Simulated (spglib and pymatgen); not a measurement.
Ba3Ge4 structure problem

A powder of Ba3Ge4 is tetragonal.

Simulated powder pattern, Co Kα, λ = 1.79026 Å (kinematic, ideal powder, no thermal factors, no anomalous dispersion; the 18 strongest lines at most, above 1 %, up to 2θ = 90°):

| 2θ (°) | I/Imax (%) |
|---|---|
| 28.03 | 23 |
| 29.28 | 100 |
| 30.52 | 31 |
| 31.69 | 69 |
| 33.93 | 60 |
| 35.01 | 24 |
| 37.08 | 91 |
| 37.10 | 66 |
| 38.09 | 51 |
| 38.12 | 34 |
| 42.80 | 34 |
| 43.71 | 49 |
| 51.91 | 34 |
| 51.94 | 18 |
| 54.94 | 27 |
| 55.02 | 20 |
| 68.16 | 28 |
| 76.53 | 23 |

Question: What lattice and cell parameters give these lines?

Answer: Centring P, a = b = 8.678 Å, c = 12.256 Å, α = β = γ = 90.00°. Lines: 28.03° (103), 29.28° (202), 30.52° (113), 31.69° (212), 33.93° (220), 35.01° (221), 37.08° (301), 37.10° (213), 38.09° (222), 38.12° (114), 42.80° (223), 43.71° (214), 51.91° (402), 51.94° (314), 54.94° (420), 55.02° (116), 68.16° (433)+(503), 76.53° (336). The structure behind the pattern has space group P4₂/mnm (No. 136); the lines alone need not fix it.

Coordinates from mp-21596 of the Materials Project (computed, not measured). Worked out with spglib and pymatgen to 0.01 Å.
